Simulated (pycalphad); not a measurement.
CALPHAD calculation (pycalphad, COST 507 light-alloy database (1999)), 1 atm. The database dates from 1999; later assessments differ in places, in temperatures and in the compounds included. Phase fractions are per mole of atoms.

Question: Give the equilibrium state of Zn-30.3Al (at.%) at 650 K.

Answer: fcc, fraction 0.913, with 32.9 Al at.%; hcp (Zn), fraction 0.087, with 3.0 Al at.%.

Question: Give the equilibrium state of Zn-30.3Al (at.%) at 700 K.

Answer: liquid, fraction 0.682, with 21.2 Al at.%; fcc, fraction 0.318, with 49.8 Al at.%.
